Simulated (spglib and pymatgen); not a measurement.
```cif
data_Ge8Na8Se20
_chemical_formula_sum 'Na8 Ge8 Se20'
_space_group_name_H-M_alt 'Pna21'
_space_group_IT_number 33
_space_group_name_Hall 'P 2c -2n'
_cell_length_a 14.08299
_cell_length_b 6.19714
_cell_length_c 11.21003
_cell_angle_alpha 90.000
_cell_angle_beta 90.000
_cell_angle_gamma 90.000
loop_
_atom_site_label
_atom_site_type_symbol
_atom_site_symmetry_multiplicity
_atom_site_Wyckoff_symbol
_atom_site_fract_x
_atom_site_fract_y
_atom_site_fract_z
_atom_site_occupancy
Na1 Na 4 a 0.05780 0.99110 0.49420 1
Na2 Na 4 a 0.03760 0.49950 0.74890 1
Ge1 Ge 4 a 0.20570 0.53400 0.39360 1
Ge2 Ge 4 a 0.15470 0.04150 0.20130 1
Se1 Se 4 a 0.16340 0.89430 0.00460 1
Se2 Se 4 a 0.21470 0.40110 0.19250 1
Se3 Se 4 a 0.24320 0.39860 0.85390 1
Se4 Se 4 a 0.49660 0.49950 0.24470 1
Se5 Se 4 a 0.06080 0.49620 0.48330 1
```

Problem. Decompose the zone-centre vibrations into irreducible representations and say which are IR or Raman active.

Solution. Point group mm2, 36 atoms in the primitive cell, 108 modes. Γ = 27A1 + 27A2 + 27B1 + 27B2. Acoustic: A1 + B1 + B2. IR active: 26A1 + 26B1 + 26B2. Raman active: 26A1 + 27A2 + 26B1 + 26B2. Silent: none. (Labels as in phonopy's character tables, standard setting.)

Problem. Can this crystal be polar, piezoelectric or chiral, and how many independent tensor components has it?

Solution. 
| Quantity | Value |
|---|---|
| Point group | mm2 |
| Centre of inversion | no |
| Chiral (Sohncke) group | no |
| Spontaneous polarisation | allowed, components z |
| Dielectric tensor | 3 independent; non-zero ε11, ε22, ε33 |
| Piezoelectric tensor | 5 independent; non-zero d15, d24, d31, d32, d33 |
| Elastic tensor | 9 independent; non-zero C11, C12, C13, C22, C23, C33, C44, C55, C66 |

(Cartesian frame: a along x, b in the xy plane; Voigt indices.)

Structure: Materials Project mp-17964, relaxed with DFT. By spglib and pymatgen, symprec 0.01 Å.
